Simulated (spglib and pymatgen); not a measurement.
Total pair distribution g(r) of the ideal crystal, all pairs weighted alike, broadened by a Gaussian of σ = 0.08 Å:

```
r (Å) | g(r)
      2.1 |  0.00
      2.2 |  0.02
      2.3 | ### 0.46
      2.4 | ################# 2.41
      2.5 | ############################## 4.25
      2.6 | ############################ 3.97
      2.7 | ################ 2.25
      2.8 | ####### 0.92
      2.9 | ###### 0.92
      3.0 | ########## 1.46
      3.1 | ########## 1.35
      3.2 | ###### 0.85
      3.3 | ### 0.47
      3.4 | # 0.14
      3.5 |  0.07
      3.6 |  0.02
      3.7 |  0.04
      3.8 |  0.06
      3.9 |  0.03
      4.0 | # 0.18
      4.1 | ######### 1.23
      4.2 | ####################### 3.33
      4.3 | ##################### 3.00
      4.4 | ######## 1.07
      4.5 | ### 0.46
      4.6 | #### 0.59
      4.7 | ###### 0.90
      4.8 | ######## 1.19
      4.9 | ########### 1.60
      5.0 | ######### 1.25
      5.1 | ######## 1.11
      5.2 | ###### 0.82
      5.3 | #### 0.61
      5.4 | ###### 0.91
      5.5 | ######### 1.26
      5.6 | ######### 1.30
      5.7 | ###### 0.88
      5.8 | #### 0.50
      5.9 | ## 0.33
      6.0 | ## 0.35
```

Pick the candidate that matches the pair distribution.
A. Zr3(Cu2Ge)2, P-62m (No. 189), a = b = 6.4050 Å, c = 4.0045 Å, α = β = 90.00°, γ = 120.00°
B. Zr6CuBi2, P-62m (No. 189), a = b = 7.8341 Å, c = 3.8080 Å, α = β = 90.00°, γ = 120.00°
C. ZrAl5Cu7, Imm2 (No. 44), a = 4.8698 Å, b = 8.4622 Å, c = 8.5180 Å, α = β = γ = 90.00°
D. Zr2Al3Zn, R-3m, hexagonal axes (No. 166), a = b = 5.3064 Å, c = 12.7424 Å, α = β = 90.00°, γ = 120.00°

C, ZrAl5Cu7, Imm2 (No. 44), a = 4.8698 Å, b = 8.4622 Å, c = 8.5180 Å, α = β = γ = 90.00°

Other candidates: Zr2Al3Zn, DFT-relaxed, Materials Project mp-1215442; Zr3(Cu2Ge)2, DFT-relaxed, Materials Project mp-15985; Zr6CuBi2, DFT-relaxed, Materials Project mp-1078729.

The structure is the DFT-relaxed one (GGA, GGA+U or r2SCAN) of Materials Project entry mp-1215338. By spglib and pymatgen, symprec 0.01 Å.
